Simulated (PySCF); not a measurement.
Gas-phase reaction: 4 C₂F₅ → 3 C₂F₄ + 2 CF₄

Method: PySCF energies plus ideal-gas RRHO corrections (1 bar). † marks an energy on the PBE0/def2-TZVP geometry and frequencies; other levels use their own. MP2 and CCSD(T) freeze the core. 6-31G* has spherical d functions here. Open shells (unrestricted): C₂F₅ (multiplicity 2); the rest are closed-shell singlets. C₂F₅: computed as isolated molecules; such fragments, hydroxides, amides, oligomers or adducts are transient or little studied in the gas. MP2 isn't extrapolated to the basis-set limit; its ΔH°(298 K) is -278.5 kJ in def2-SVP and -298.2 kJ in def2-TZVPP. CCSD(T) isn't extrapolated to the basis-set limit. The harmonic model lacks anharmonicity and excited electronic states, which grow with temperature; levels with a mode under 35 cm⁻¹ are left out. Internal rotation in C₂F₅ is treated as a harmonic vibration of one conformer, which makes the entropy rough.

```csv
level,"ΔE electronic, kJ","ΔH°(298 K), kJ","ΔS°(298 K), J/K","ΔG°(1600 K), kJ"
CCSD(T)/def2-SVP†,-274,-271,57,-338
HF/6-31G*,-48,-47,56,-115
M06-2X/def2-TZVP†,-288,-286,57,-352
MP2/def2-TZVPP†,-301,-298,57,-365
PBE/def2-SVP,-287,-285,54,-348
PBE0/def2-QZVP†,-264,-261,57,-328
r2SCAN/def2-TZVP†,-216,-213,57,-280
ωB97M-V/def2-TZVP†,-291,-288,57,-355
ωB97X-V/def2-TZVP†,-251,-249,57,-315
```
ΔH° is lowest at MP2/def2-TZVPP† and highest at HF/6-31G*. No reference value is set beside these.
